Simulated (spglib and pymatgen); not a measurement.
```yaml
crystal:
  lattice:
    - [3.52331, 0.00000, 0.00000]
    - [0.00000, 5.61810, 3.23071]
    - [0.00000, -5.61810, 3.23071]
  atoms:
    - { symbol: Li, position: [0.50000, 0.66572, 0.34216] }
    - { symbol: Li, position: [0.50000, 0.34216, 0.66572] }
    - { symbol: Li, position: [0.50000, 0.73826, 0.98988] }
    - { symbol: Li, position: [0.50000, 0.98988, 0.73826] }
    - { symbol: Li, position: [0.50000, 0.27480, 0.27480] }
    - { symbol: Li, position: [0.00000, 0.63155, 0.63155] }
    - { symbol: Ni, position: [0.00000, 0.99772, 0.36378] }
    - { symbol: Ni, position: [0.00000, 0.36378, 0.99772] }
    - { symbol: N, position: [0.50000, 0.63490, 0.63490] }
    - { symbol: N, position: [0.50000, 0.99849, 0.36267] }
    - { symbol: N, position: [0.50000, 0.36267, 0.99849] }
```

Q: Convert this structure to an XYZ file.

A: 
```xyz
11
Lattice="3.5233 0.0000 0.0000 0.0000 5.6181 3.2307 0.0000 -5.6181 3.2307" Properties=species:S:1:pos:R:3 pbc="T T T"
Li     1.7617     1.8178     3.2562
Li     1.7617    -1.8178     3.2562
Li     1.7617    -1.4136     5.5831
Li     1.7617     1.4136     5.5831
Li     1.7617     0.0000     1.7756
Li     0.0000     0.0000     4.0807
Ni     0.0000     3.5615     4.3986
Ni     0.0000    -3.5615     4.3986
N      1.7617     0.0000     4.1024
N      1.7617     3.5721     4.3975
N      1.7617    -3.5721     4.3975
```

Coordinates from mp-1222476 of the Materials Project (computed, not measured). Analysis: spglib and pymatgen, 0.01 Å.
